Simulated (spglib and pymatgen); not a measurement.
**TbAlPt in Pnma**

Space group Pnma (No. 62); a = 6.9370 Å, b = 4.4087 Å, c = 7.7140 Å, α = 90.00°, β = 90.00°, γ = 90.00°

| atom | site | symmetry | x | y | z |
|---|---|---|---|---|---|
| Tb | 4c | .m. | 0.0280 | 0.2500 | 0.6821 |
| Al | 4c | .m. | 0.1445 | 0.2500 | 0.0653 |
| Pt | 4c | .m. | 0.2748 | 0.2500 | 0.3851 |

Q: Describe the stacking of atomic layers parallel to (100) and the surface mesh of an ideal cut.

A: Surface mesh 4.409 Å × 7.714 Å, angle 90.0°, area 34.01 Å². The stacking repeats (up to a lateral shift) every 6.937 Å. Layers (atoms within 0.1 Å grouped), per mesh:

| layer | height (Å) | atoms | gap to next (Å) |
|---|---|---|---|
| 1 | 0.00 | Tb | 0.39 |
| 2 | 0.39 | Tb | 0.81 |
| 3 | 1.20 | Al | 0.56 |
| 4 | 1.76 | Pt | 0.34 |
| 5 | 2.10 | Pt | 0.56 |
| 6 | 2.66 | Al | 0.81 |
| 7 | 3.47 | Tb | 0.39 |
| 8 | 3.86 | Tb | 0.81 |
| 9 | 4.67 | Al | 0.56 |
| 10 | 5.23 | Pt | 0.34 |
| 11 | 5.57 | Pt | 0.56 |
| 12 | 6.13 | Al | 0.81 |

Coordinates from mp-1102944 of the Materials Project (computed, not measured). By spglib and pymatgen, symprec 0.01 Å.
